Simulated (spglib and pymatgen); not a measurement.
## YCu$_{3}$Se$_{2}$ClO$_{8}$ in Pmmn

Space group Pmmn, origin choice 1 (No. 59); a = 6.3701 Å, b = 9.5699 Å, c = 7.0637 Å, α = β = γ = 90.00°

```
atom  site  symmetry       x       y       z
----  ----  --------  ------  ------  ------
Y       2a       mm2  0.0000  0.0000  0.2659
Cu      4c        -1  0.2500  0.2500  0.0000
Cu      2a       mm2  0.0000  0.0000  0.7948
Se      4e       m..  0.0000  0.3104  0.5901
Cl      2b       mm2  0.0000  0.5000  0.1485
O       4e       m..  0.5000  0.3619  0.0030
O       4e       m..  0.0000  0.1295  0.5740
O       8g         1  0.2873  0.1620  0.2607
```

### Question
Describe the stacking of atomic layers parallel to (100) and the surface mesh of an ideal cut.

### Answer
Surface mesh 7.064 Å × 9.570 Å, angle 90.0°, area 67.60 Å². The stacking repeats (up to a lateral shift) every 6.370 Å. Layers (atoms within 0.1 Å grouped), per mesh:

| layer | height (Å) | atoms | gap to next (Å) |
|---|---|---|---|
| 1 | 0.00 | Cl Cu O4 Se2 Y | 1.35 |
| 2 | 1.35 | O2 | 0.24 |
| 3 | 1.59 | Cu2 | 0.24 |
| 4 | 1.83 | O2 | 1.35 |
| 5 | 3.19 | Cl Cu O4 Se2 Y | 1.35 |
| 6 | 4.54 | O2 | 0.24 |
| 7 | 4.78 | Cu2 | 0.24 |
| 8 | 5.02 | O2 | 1.35 |

Structure: Materials Project mp-581370, relaxed with DFT. Analysis: spglib and pymatgen, 0.01 Å.
